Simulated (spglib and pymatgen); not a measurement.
Dy$_{2}$CrSbO$_{7}$: one structure

```
CELL_PARAMETERS angstrom
     -3.63047     3.66729     5.13887
      3.63047    -3.66729     5.13887
      3.63047     3.66729    -5.13887
ATOMIC_POSITIONS crystal
  Dy 0.50000 0.00000 0.00000
  Dy 0.50000 0.50000 0.50000
  Dy 0.50000 0.00000 0.50000
  Dy 0.00000 0.00000 0.00000
  Cr 0.00000 0.50000 0.00000
  Cr 0.00000 0.00000 0.50000
  Sb 0.00000 0.50000 0.50000
  Sb 0.50000 0.50000 0.00000
  O  0.90990 0.15990 0.75000
  O  0.09010 0.84010 0.25000
  O  0.33210 0.58210 0.75000
  O  0.66790 0.41790 0.25000
  O  0.91130 0.57970 0.74280
  O  0.08870 0.42030 0.25720
  O  0.33690 0.16850 0.75720
  O  0.66310 0.83150 0.24280
  O  0.08870 0.83150 0.66840
  O  0.91130 0.16850 0.33160
  O  0.66310 0.42030 0.83160
  O  0.33690 0.57970 0.16840
  O  0.62240 0.87240 0.75000
  O  0.37760 0.12760 0.25000
```

Question: Compute the reciprocal basis b1, b2, b3 (a_i·b_j = 2π δ_ij).

Answer: rows in 1/Å:
```
0.0000  0.8567  0.6113
0.8653  0.0000  0.6113
0.8653  0.8567  0.0000
```

Zone volume 0.9064 Å⁻³.

Question: Reduce the Γ-centred 10×10×10 Monkhorst–Pack mesh by symmetry and time reversal: how many points are left?

Answer: 171 of 1000.

Structure: Materials Project mp-1225509, relaxed with DFT. Worked out with spglib and pymatgen to 0.01 Å.
